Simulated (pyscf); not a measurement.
Single points on ωB97X-D3(BJ)/def2-SVP structures (PySCF, gas phase). Correlated levels are frozen-core, on RHF or UHF. ΔMP2 is the change of the MP2 total energy from the triple- to the quadruple-zeta basis.

Q: H₃C–GaH–F (SMILES [CH3][GaH][F]) → H₃C–Ga (SMILES [CH3][Ga]) [singlet] + HF (SMILES F)
Surface: singlet. Broken: F–Ga, Ga–H. Formed: F–H. Give ΔE‡ and ΔE from CCSD(T)/def2-TZVPP, relative to the reactant's lowest minimum found.

A: ΔE‡ = 60.4 kcal/mol, ΔE = +40.8 kcal/mol. CCSD(T)/def2-TZVPP + ΔMP2(QZVPP) gives 59.1 kcal/mol and +39.6 kcal/mol. Zero-point energy shifts the barrier by -1.8 kcal/mol. It is a 1,1-elimination, with an imaginary mode of 1358i cm⁻¹. On the product side the descent ends in a complex, 4.1 kcal/mol under the separated species and 21.0 kcal/mol under the saddle at ωB97X-D3(BJ)/def2-TZVP. One saddle was located; it need not be the lowest between these sides. The CCSD(T) − MP2 part came from the unnamed code, without density fitting, on the same reference. The frozen core leaves the outer d or s,p core shells of the metals and heavy elements correlated in the MP2 and CC values, and def2-TZVPP describes them poorly, which can shift differences by a few kcal/mol. Elements up to Kr have no core potential and no relativistic terms here.
